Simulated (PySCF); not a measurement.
Gas-phase reaction: CH3NH2 + (CH3)3N → 2 (CH3)2NH

Energies from PySCF, thermal terms from the rigid-rotor harmonic-oscillator model, ideal gas at 1 bar. † marks an energy on the PBE0/def2-TZVP geometry and frequencies; other levels use their own. MP2 freezes the core. All species are closed-shell singlets. B3LYP is the form with VWN-RPA correlation. MP2 isn't extrapolated to the basis-set limit; its ΔH°(298 K) is 12.5 kJ in def2-SVP and 15.7 kJ in def2-TZVPP. The harmonic model lacks anharmonicity and excited electronic states, which grow with temperature; levels with a mode under 35 cm⁻¹ are left out. Internal rotation in CH3NH2, (CH3)3N, (CH3)2NH is treated as a harmonic vibration of one conformer, which makes the entropy rough.

```json
[
 {"level": "B3LYP/def2-TZVP†", "ΔE electronic, kJ": "5", "ΔH°(298 K), kJ": "7", "ΔS°(298 K), J/K": "15", "ΔG°(1800 K), kJ": "-17"},
 {"level": "HF/def2-TZVP†", "ΔE electronic, kJ": "4", "ΔH°(298 K), kJ": "6", "ΔS°(298 K), J/K": "15", "ΔG°(1800 K), kJ": "-18"},
 {"level": "MP2/def2-SVP†", "ΔE electronic, kJ": "11", "ΔH°(298 K), kJ": "13", "ΔS°(298 K), J/K": "15", "ΔG°(1800 K), kJ": "-11"},
 {"level": "MP2/def2-TZVPP†", "ΔE electronic, kJ": "14", "ΔH°(298 K), kJ": "16", "ΔS°(298 K), J/K": "15", "ΔG°(1800 K), kJ": "-8"},
 {"level": "PBE/def2-SVP", "ΔE electronic, kJ": "5", "ΔH°(298 K), kJ": "6", "ΔS°(298 K), J/K": "14", "ΔG°(1800 K), kJ": "-17"},
 {"level": "PBE0/def2-QZVP†", "ΔE electronic, kJ": "8", "ΔH°(298 K), kJ": "9", "ΔS°(298 K), J/K": "15", "ΔG°(1800 K), kJ": "-15"},
 {"level": "PBE0/def2-SVP†", "ΔE electronic, kJ": "5", "ΔH°(298 K), kJ": "6", "ΔS°(298 K), J/K": "15", "ΔG°(1800 K), kJ": "-17"},
 {"level": "ωB97M-V/def2-TZVP†", "ΔE electronic, kJ": "10", "ΔH°(298 K), kJ": "12", "ΔS°(298 K), J/K": "15", "ΔG°(1800 K), kJ": "-12"}
]
```
ΔH° is lowest at HF/def2-TZVP† and highest at MP2/def2-TZVPP†. No reference value is set beside these.
